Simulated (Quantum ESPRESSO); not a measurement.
Field gradients of CsRb2ScCl6 from PBE PAW (JTH datasets; density from pw.x of a modified build of Quantum ESPRESSO, gradients reconstructed from it by a script), 25 Ha, k-mesh 4×4×4 through Γ:

```
CsRb2ScCl6
1.0
    0.00000     5.74126     5.74126
    5.74126     0.00000     5.74126
    5.74126     5.74126     0.00000
Cs Rb Sc Cl
1 2 1 6
Direct
  0.50000   0.50000   0.50000
  0.75000   0.75000   0.75000
  0.25000   0.25000   0.25000
  0.00000   0.00000   0.00000
  0.78253   0.21747   0.21747
  0.21747   0.78253   0.78253
  0.21747   0.78253   0.21747
  0.78253   0.21747   0.78253
  0.21747   0.21747   0.78253
  0.78253   0.78253   0.21747
```
Geometry: a computed entry of the Materials Project; it was not checked against measured cells. It is CsRb2ScCl6 in Fm-3m; whether this form has been observed was not checked. Stability against distortions was not tested. The run has no spin polarisation.

Vzz is the sum of three terms, each taken along its main axis: the smooth valence density, the ions (nucleus and frozen core) with the augmentation charges of all other spheres, and the all-electron minus smooth density in the atom's own sphere. The split hangs on the datasets.  Cores are frozen. Against all-electron runs on small test molecules, this scheme's |Vzz| missed by −3 to −9 % on Cl.

```json
[
 {"site": "Cl (atoms 5, 6, 7, 8, 9, 10)", "smooth valence density": "-0.179", "ions and other spheres": "0.206", "own sphere": "…", "Vzz (a.u.)": "…"}
]
```

Problem. What belongs in the gaps?

Solution. 
- Cl (atoms 5, 6, 7, 8, 9, 10), own sphere: 0.421
- Cl (atoms 5, 6, 7, 8, 9, 10), Vzz (a.u.): 0.447
